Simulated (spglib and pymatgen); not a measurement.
## Si4P4Ru: a form to analyse

Si4P4Ru: triclinic, a = 4.9492 Å, b = 5.6461 Å, c = 6.1759 Å, α = 85.54°, β = 68.27°, γ = 70.68°.

### Question
Compute d for (-1 1 3) and (011) and their interplanar angle.

### Answer
d(-1 1 3) = 1.430 Å, d(011) = 3.803 Å, angle between normals 28.1°; both lie in the zone [-2 1 -1].

### Question
Compute d for (-1 1 2) and (-1 1 3) and their interplanar angle.

### Answer
d(-1 1 2) = 1.814 Å, d(-1 1 3) = 1.430 Å, angle between normals 8.5°; both lie in the zone [110].

### Question
Give the spacings of the planes (1 2 -1) and (-1 0 1) and the angle between them.

### Answer
d(1 2 -1) = 2.288 Å, d(-1 0 1) = 2.977 Å, angle between normals 123.6°; both lie in the zone [101].

Coordinates from mp-14983 of the Materials Project (computed, not measured). (spglib and pymatgen; tolerance 0.01 Å.)
